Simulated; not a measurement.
DFT, PBE, plane waves, the program's default PAW files, spin-polarised: Fe(100) slab of 6 layers, 1x1, S adatom, atoms displaced (Fe6S), unrelaxed, 7 atoms, spin-polarised from a ferromagnetic start (3 μB on Fe). Basis and mesh were picked for this test and aren't claimed converged.

| Item | Value |
|---|---|
| cell | 2.87, 2.87, 28.77 Å; 90, 90, 90° |
| distance to the nearest atom | 2.03 to 2.50 Å |
| task | single point |
| k mesh | 8×8×1 |
| hamiltonian.xc | pbe |
| kind of files | paw |
| scf.occupations.method | gaussian |
| scf.occupations.width | 0.1 eV |
| output.forces | true |
| magnetization.spin_polarized | true |
| binding of workers (--pin) | off |
| k-point pools (--kpoint-pools) | 1 |
| memory maximum (--max-ram) | 8GiB |
| accuracy | medium (default) |
| basis.precision | auto (default) |
| basis.xc_grid | 2 (default) |
| scf.eigensolver.kind | auto (default) |
| scf.convergence.dr2_threshold | 1e-07 (default) |
| scf.lower_state_search | light (default) |
| k-points after symmetry (for each spin) | 34 |
| bands at the start | 72 |
| electrons | 102 |
| plane waves at Γ | 4629 |
| cutoff (eV) | 420 |
| FFT grid | 20×20×200 |
| symmetry operations | 1 |

Settings of this run: scf.mixing.algorithm = broyden, scf.mixing.preconditioner = kerker; 4 threads.

| iteration | dr2 (eV) | Hψ |
|---|---|---|
| 1 | 2.86e1 | 27634 |
| 2 | 2.56e1 | 7466 |
| 3 | 1.92e1 | 5930 |
| 4 | 1.41e1 | 6248 |
| 5 | 1.69e0 | 8429 |
| 6 | 1.00e0 | 6963 |
| 7 | 6.54e-1 | 6473 |
| 8 | 4.72e-1 | 6213 |
| 9 | 3.67e-1 | 6321 |
| 10 | 3.08e-1 | 6006 |
| 11 | 2.36e-1 | 7135 |
| 12 | 1.66e-1 | 6075 |
| 13 | 1.42e-1 | 6233 |
| 14 | 1.30e-1 | 6157 |
| … | … | … |
| 32 | 2.04e-2 | 5381 |
| 33 | 1.79e-2 | 5225 |
| 34 | 1.45e-2 | 5064 |
| 35 | 9.28e-3 | 6921 |
| 36 | 8.25e-3 | 6848 |
| 37 | 4.43e-3 | 5267 |
| 38 | 3.39e-3 | 5042 |
| 39 | 2.56e-3 | 5392 |
| … | … | … |
| 55 | 3.52e-4 | 5062 |
| 56 | 3.69e-4 | 10097 |
| 57 | 3.33e-4 | 31525 |
| 58 | 3.23e-5 | 14391 |
| 59 | 1.22e-6 | 11858 |
| 60 | 3.45e-8 | 15704 |
| 61 | 3.17e-9 | 11809 |
| 62 | 3.23e-9 | 11816 |

It converged after 62 SCF iterations (all cycles of the run, searches included).

**Question.** The cycle is slow. Which setting should be changed?

**Answer.** One answer among several that fit: scf.mixing.preconditioner = auto (default) (17 SCF iterations (all cycles of the run, searches included)), all else kept. The other changes of this size gave: scf.mixing.preconditioner = none (25); scf.mixing.q_tf = 0.5 1/Å (34); scf.mixing.algorithm = auto (default) (86). The first change moves the result by: energy under 0.001 meV/atom, forces (largest component) 0.075 meV/Å, magnetization under 0.001 μB/atom, absolute magnetization under 0.001 μB/atom. Counts are of single runs.

Keys are those of the program.
